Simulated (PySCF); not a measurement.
Gas-phase reaction: 3 SiH₂(NH₂)₂ = c-Si₃H₆ + 6 NH₂

Energies from PySCF (xtb for GFN2), thermal terms from the rigid-rotor harmonic-oscillator model, ideal gas at 1 bar. † marks an energy on the PBE0/def2-TZVP geometry and frequencies; other levels use their own. MP2 and CCSD(T) freeze the core. 6-31G* has spherical d functions here. Open shells (unrestricted): NH₂ (multiplicity 2); the rest are closed-shell singlets. GFN2 has no spin-polarisation term. B3LYP is the form with VWN-RPA correlation. No R ln 2 is added for the mirror-image form of SiH₂(NH₂)₂. SiH₂(NH₂)₂, c-Si₃H₆: computed as isolated molecules; such fragments, hydroxides, amides, oligomers or adducts are transient or little studied in the gas. MP2 isn't extrapolated to the basis-set limit; its ΔH°(298 K) is 1805.5 kJ in def2-SVP and 1920.0 kJ in def2-TZVPP. CCSD(T) isn't extrapolated to the basis-set limit; its ΔH°(298 K) is 1669.7 kJ in def2-SVP and 1770.4 kJ in def2-TZVPP. The harmonic model lacks anharmonicity and excited electronic states, which grow with temperature; levels with a mode under 35 cm⁻¹ are left out. Internal rotation in SiH₂(NH₂)₂ is treated as a harmonic vibration of one conformer, which makes the entropy rough.

```tsv
level	ΔE electronic, kJ	ΔH°(298 K), kJ	ΔS°(298 K), J/K	ΔG°(1600 K), kJ
B3LYP/6-31G*	1759	1670	609	708
CCSD(T)/def2-TZVPP†	1858	1770	607	814
GFN2-xTB	2583	2497	614	1523
HF/6-31G*	1380	1289	603	333
MP2/def2-SVP†	1893	1806	607	850
MP2/def2-TZVPP†	2007	1920	607	964
PBE/def2-TZVP†	1835	1748	607	792
r2SCAN/def2-TZVP†	1806	1719	607	763
ωB97M-V/def2-TZVP†	1931	1844	607	888
```
ΔH° is lowest at HF/6-31G* and highest at GFN2-xTB. No reference value is set beside these.
